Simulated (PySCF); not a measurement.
Gas-phase reaction: 2 H₃SiPH₂ = 2 PH₃ + SiH₄ + Si

Computed with PySCF and rigid-rotor harmonic-oscillator thermochemistry at 1 bar. † marks an energy on the PBE0/def2-TZVP geometry and frequencies; other levels use their own. MP2 freezes the core. Open shells (unrestricted): Si (multiplicity 3); the rest are closed-shell singlets. Spin-orbit splitting is ignored; it lowers the true energy and changes the entropy of Si. MP2 isn't extrapolated to the basis-set limit.

```csv
level,"ΔH°(298 K), kJ"
MP2/def2-SVP†,394
MP2/def2-TZVPP†,(withheld)
PBE/def2-SVP,436
PBE0/def2-QZVP†,(withheld)
PBE0/def2-TZVP,(withheld)
LDA/def2-TZVP†,512
```

Q: What belongs in the gaps?

A: 
- MP2/def2-TZVPP†, ΔH°(298 K), kJ: 430
- PBE0/def2-QZVP†, ΔH°(298 K), kJ: 441
- PBE0/def2-TZVP, ΔH°(298 K), kJ: 441
